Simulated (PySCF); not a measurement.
Gas-phase reaction: Na₂Br₂ → 2 NaBr

Computed with PySCF and rigid-rotor harmonic-oscillator thermochemistry at 1 bar. † marks an energy on the PBE0/def2-TZVP geometry and frequencies; other levels use their own. MP2 and CCSD(T) freeze the core. All species are closed-shell singlets. For Na the outer core is correlated in a valence basis, which is rough. Br: all electrons, no relativistic terms. MP2 isn't extrapolated to the basis-set limit. CCSD(T) isn't extrapolated to the basis-set limit.

CCSD(T)/def2-TZVPP† gives ΔH°(298 K) = 192 kJ.

**Question.** What do MP2/def2-TZVPP†, PBE0/def2-TZVP, PBE/def2-SVP give?

**Answer.** MP2/def2-TZVPP†: 193 kJ; PBE0/def2-TZVP: 184 kJ; PBE/def2-SVP: 197 kJ. For scale, ΔH°(298 K) is 192 kJ at this level, 189 kJ at ωB97M-V/def2-TZVP†, and runs from 132 to 209 kJ over the 20 levels computed.
